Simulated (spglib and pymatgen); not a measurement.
```cif
data_Mg8Zn16
_chemical_formula_sum 'Mg8 Zn16'
_space_group_name_H-M_alt 'Fd-3m :1'
_space_group_IT_number 227
_space_group_name_Hall 'F 4d 2 3 -1d'
_cell_length_a 7.28410
_cell_length_b 7.28410
_cell_length_c 7.28410
_cell_angle_alpha 90.000
_cell_angle_beta 90.000
_cell_angle_gamma 90.000
loop_
_atom_site_label
_atom_site_type_symbol
_atom_site_symmetry_multiplicity
_atom_site_Wyckoff_symbol
_atom_site_fract_x
_atom_site_fract_y
_atom_site_fract_z
_atom_site_occupancy
Mg1 Mg 8 b 0.50000 0.50000 0.50000 1
Zn1 Zn 16 c 0.12500 0.12500 0.12500 1
```

Problem. Describe the stacking of atomic layers parallel to (211) and the surface mesh of an ideal cut.

Solution. Surface mesh 5.151 Å × 12.616 Å, angle 90.0°, area 64.98 Å². The stacking repeats (up to a lateral shift) every 1.487 Å. Layers (atoms within 0.1 Å grouped), per mesh:

| layer | height (Å) | atoms | gap to next (Å) |
|---|---|---|---|
| 1 | 0.00 | Zn2 | 0.74 |
| 2 | 0.74 | Mg2 Zn2 | 0.74 |

The structure is the DFT-relaxed one (GGA, GGA+U or r2SCAN) of Materials Project entry mp-978269. Analysis: spglib and pymatgen, 0.01 Å.
